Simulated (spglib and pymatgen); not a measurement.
# Hf$_{5}$Sb$_{3}$: one structure

Space group Pnma (No. 62); a = 7.4018 Å, b = 8.7702 Å, c = 10.7661 Å, α = 90.00°, β = 90.00°, γ = 90.00°

```
atom  site  symmetry       x       y       z
----  ----  --------  ------  ------  ------
Hf      8d         1  0.1967  0.5570  0.4370
Hf      4c       .m.  0.1351  0.2500  0.7163
Hf      4c       .m.  0.3071  0.2500  0.2241
Hf      4c       .m.  0.4729  0.2500  0.4895
Sb      4c       .m.  0.0816  0.2500  0.4558
Sb      8d         1  0.0764  0.5076  0.1737
```

**Question.** List the strongest reflections for neutron radiation (λ = 1.5401 Å).

**Answer.** Simulated powder pattern, neutron, λ = 1.5401 Å (kinematic, ideal powder, no thermal factors, coherent scattering alone; the 30 strongest lines at most, above 1 %, up to 2θ = 90°):

| 2θ (°) | d (Å) | I/Imax (%) | hkl |
|---|---|---|---|
| 32.70 | 2.735 | 85 | (221) |
| 33.97 | 2.636 | 39 | (131) |
| 34.45 | 2.600 | 61 | (123) |
| 34.78 | 2.576 | 35 | (203) |
| 35.45 | 2.529 | 71 | (104) |
| 35.82 | 2.504 | 100 | (222) |
| 36.30 | 2.472 | 20 | (213) |
| 37.35 | 2.405 | 32 | (301) |
| 38.78 | 2.319 | 23 | (311) |
| 39.23 | 2.294 | 52 | (024)+(230) |
| 39.72 | 2.267 | 18 | (033) |
| 41.12 | 2.193 | 50 | (040) |
| 45.37 | 1.997 | 25 | (322) |
| 52.74 | 1.734 | 16 | (035) |
| 55.39 | 1.657 | 23 | (144) |
| 55.84 | 1.645 | 15 | (403) |
| 56.75 | 1.620 | 23 | (126)+(341) |
| 56.97 | 1.615 | 20 | (206) |
| 60.81 | 1.522 | 23 | (325) |
| 61.51 | 1.506 | 15 | (107) |
| 61.71 | 1.501 | 15 | (432) |
| 64.16 | 1.450 | 20 | (253) |
| 65.83 | 1.417 | 20 | (351) |
| 66.63 | 1.402 | 23 | (441)+(217) |
| 67.24 | 1.391 | 29 | (521) |
| 69.63 | 1.349 | 14 | (261) |
| 70.36 | 1.337 | 37 | (425) |
| 74.56 | 1.271 | 17 | (263) |
| 74.82 | 1.268 | 16 | (128) |
| 76.69 | 1.241 | 16 | (147) |

The structure is the DFT-relaxed one (GGA, GGA+U or r2SCAN) of Materials Project entry mp-17466. By spglib and pymatgen, symprec 0.01 Å.
